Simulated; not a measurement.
Defect: Ca vacancy in CaWO4 (I4_1/a), charge state -2. Level of theory: PBE, PAW (plane waves to 420 eV).

Cell of 96 host sites held at the relaxed PBE lattice; the Γ point alone; Fermi-Dirac width 0.01 eV, spin-restricted; finite-size errors left in. No zero-point or tunnelling terms. Spin-orbit coupling is left out. The charge state is imposed; whether it is stable for some Fermi level was not computed. Forms of the defect that were not tried may lie lower.

One image of a converged migration path:

```yaml
crystal:
  lattice:
    - [10.60782, 0.00000, 0.00000]
    - [0.00000, 10.60782, 0.00000]
    - [0.00000, 0.00000, 11.52073]
  atoms:
    - { symbol: Ca, position: [0.25130, 0.50170, 0.25083] }
    - { symbol: Ca, position: [0.74923, 0.00241, 0.25027] }
    - { symbol: Ca, position: [0.74419, 0.50648, 0.24977] }
    - { symbol: Ca, position: [0.24632, 0.24612, 0.99922] }
    - { symbol: Ca, position: [0.25183, 0.75804, 0.00719] }
    - { symbol: Ca, position: [0.74224, 0.25059, 0.99775] }
    - { symbol: Ca, position: [0.75196, 0.75208, 0.00278] }
    - { symbol: W, position: [0.98424, 0.27393, 0.22873] }
    - { symbol: W, position: [0.00227, 0.74597, 0.24977] }
    - { symbol: W, position: [0.49610, 0.24846, 0.24507] }
    - { symbol: W, position: [0.50396, 0.74995, 0.25030] }
    - { symbol: W, position: [0.99353, 0.00092, 0.99428] }
    - { symbol: W, position: [0.00430, 0.49788, 0.00078] }
    - { symbol: W, position: [0.50172, 0.00179, 0.99298] }
    - { symbol: W, position: [0.49858, 0.50338, 0.99955] }
    - { symbol: O, position: [0.17375, 0.38147, 0.41862] }
    - { symbol: O, position: [0.19496, 0.83045, 0.42055] }
    - { symbol: O, position: [0.67297, 0.37227, 0.41539] }
    - { symbol: O, position: [0.68561, 0.87727, 0.42129] }
    - { symbol: O, position: [0.38105, 0.18476, 0.15083] }
    - { symbol: O, position: [0.37678, 0.67702, 0.16955] }
    - { symbol: O, position: [0.86283, 0.18216, 0.15770] }
    - { symbol: O, position: [0.87488, 0.67666, 0.16655] }
    - { symbol: O, position: [0.30623, 0.12845, 0.41864] }
    - { symbol: O, position: [0.33436, 0.60685, 0.42703] }
    - { symbol: O, position: [0.81514, 0.13529, 0.40683] }
    - { symbol: O, position: [0.83032, 0.63467, 0.41632] }
    - { symbol: O, position: [0.11456, 0.34317, 0.14742] }
    - { symbol: O, position: [0.11588, 0.81835, 0.15982] }
    - { symbol: O, position: [0.61845, 0.32949, 0.16477] }
    - { symbol: O, position: [0.62747, 0.82638, 0.16792] }
    - { symbol: O, position: [0.05999, 0.16744, 0.32190] }
    - { symbol: O, position: [0.07688, 0.62021, 0.32990] }
    - { symbol: O, position: [0.56508, 0.12322, 0.32974] }
    - { symbol: O, position: [0.57787, 0.62638, 0.33435] }
    - { symbol: O, position: [0.10540, 0.08527, 0.07711] }
    - { symbol: O, position: [0.12363, 0.58041, 0.08075] }
    - { symbol: O, position: [0.61864, 0.07760, 0.08241] }
    - { symbol: O, position: [0.62015, 0.57835, 0.08457] }
    - { symbol: O, position: [0.41894, 0.36469, 0.33516] }
    - { symbol: O, position: [0.43940, 0.86152, 0.34621] }
    - { symbol: O, position: [0.91699, 0.39075, 0.32350] }
    - { symbol: O, position: [0.94195, 0.87470, 0.33711] }
    - { symbol: O, position: [0.37550, 0.43242, 0.08340] }
    - { symbol: O, position: [0.39062, 0.92111, 0.07927] }
    - { symbol: O, position: [0.88066, 0.42273, 0.08630] }
    - { symbol: O, position: [0.87572, 0.92801, 0.08518] }
    - { symbol: Ca, position: [0.99657, 0.24382, 0.74429] }
    - { symbol: Ca, position: [0.00253, 0.75259, 0.75218] }
    - { symbol: Ca, position: [0.49800, 0.24887, 0.74898] }
    - { symbol: Ca, position: [0.50679, 0.75021, 0.75295] }
    - { symbol: Ca, position: [0.08977, 0.00537, 0.43353] }
    - { symbol: Ca, position: [0.99808, 0.49949, 0.49784] }
    - { symbol: Ca, position: [0.49973, 0.99803, 0.49802] }
    - { symbol: Ca, position: [0.50715, 0.49382, 0.50008] }
    - { symbol: W, position: [0.25428, 0.99909, 0.75322] }
    - { symbol: W, position: [0.24573, 0.50140, 0.74882] }
    - { symbol: W, position: [0.74821, 0.99941, 0.75756] }
    - { symbol: W, position: [0.75060, 0.49775, 0.75103] }
    - { symbol: W, position: [0.24796, 0.25833, 0.50163] }
    - { symbol: W, position: [0.26668, 0.72555, 0.51876] }
    - { symbol: W, position: [0.74657, 0.24913, 0.49967] }
    - { symbol: W, position: [0.75429, 0.75214, 0.50548] }
    - { symbol: O, position: [0.41794, 0.12091, 0.90927] }
    - { symbol: O, position: [0.42687, 0.62603, 0.91482] }
    - { symbol: O, position: [0.91508, 0.11972, 0.90722] }
    - { symbol: O, position: [0.92529, 0.61644, 0.91637] }
    - { symbol: O, position: [0.12788, 0.41782, 0.66654] }
    - { symbol: O, position: [0.14172, 0.92020, 0.66336] }
    - { symbol: O, position: [0.62918, 0.42282, 0.66586] }
    - { symbol: O, position: [0.63160, 0.92363, 0.66805] }
    - { symbol: O, position: [0.07410, 0.37952, 0.90953] }
    - { symbol: O, position: [0.07838, 0.88017, 0.91424] }
    - { symbol: O, position: [0.57133, 0.38086, 0.91408] }
    - { symbol: O, position: [0.58378, 0.88023, 0.91120] }
    - { symbol: O, position: [0.37281, 0.07310, 0.66492] }
    - { symbol: O, position: [0.36888, 0.57800, 0.66428] }
    - { symbol: O, position: [0.85986, 0.07843, 0.66937] }
    - { symbol: O, position: [0.87414, 0.56845, 0.66716] }
    - { symbol: O, position: [0.32416, 0.38384, 0.83441] }
    - { symbol: O, position: [0.33087, 0.87940, 0.83968] }
    - { symbol: O, position: [0.82198, 0.37472, 0.83544] }
    - { symbol: O, position: [0.83069, 0.87873, 0.84027] }
    - { symbol: O, position: [0.37460, 0.32563, 0.58685] }
    - { symbol: O, position: [0.38537, 0.81859, 0.59231] }
    - { symbol: O, position: [0.87193, 0.32338, 0.58130] }
    - { symbol: O, position: [0.87168, 0.81703, 0.59773] }
    - { symbol: O, position: [0.17097, 0.12123, 0.83147] }
    - { symbol: O, position: [0.17439, 0.61991, 0.83849] }
    - { symbol: O, position: [0.66521, 0.12122, 0.83813] }
    - { symbol: O, position: [0.67783, 0.62008, 0.83646] }
    - { symbol: O, position: [0.12644, 0.17797, 0.58175] }
    - { symbol: O, position: [0.13481, 0.65910, 0.59989] }
    - { symbol: O, position: [0.62249, 0.17442, 0.58215] }
    - { symbol: O, position: [0.63170, 0.67208, 0.58631] }
```
Cell charge -2.

**Question.** Which atoms (counted from 1) feel the largest forces?

**Answer.** 
```
atom  element     Fx     Fy  Fz (eV/Å)
----  -------  -----  -----  ---------
52         Ca  -0.42   0.07       0.79
32          O   0.06  -0.15      -0.04
17          O   0.00   0.13      -0.08
```
